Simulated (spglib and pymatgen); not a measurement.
HfGa2: tetragonal, a = 4.0276 Å, b = 4.0276 Å, c = 25.3385 Å, α = 90.00°, β = 90.00°, γ = 90.00°.

### Question
Compute d for (103) and (210) and their interplanar angle.

### Answer
d(103) = 3.635 Å, d(210) = 1.801 Å, angle between normals 36.2°; both lie in the zone [-3 6 1].

### Question
Compute d for (3 2 -1) and (023) and their interplanar angle.

### Answer
d(3 2 -1) = 1.116 Å, d(023) = 1.959 Å, angle between normals 58.1°; both lie in the zone [8 -9 6].

### Question
Compute d for (-1 1 1) and (3 -2 0) and their interplanar angle.

### Answer
d(-1 1 1) = 2.830 Å, d(3 -2 0) = 1.117 Å, angle between normals 167.0°; both lie in the zone [2 3 -1].

Structure: Materials Project mp-11440, relaxed with DFT. Analysis: spglib and pymatgen, 0.01 Å.
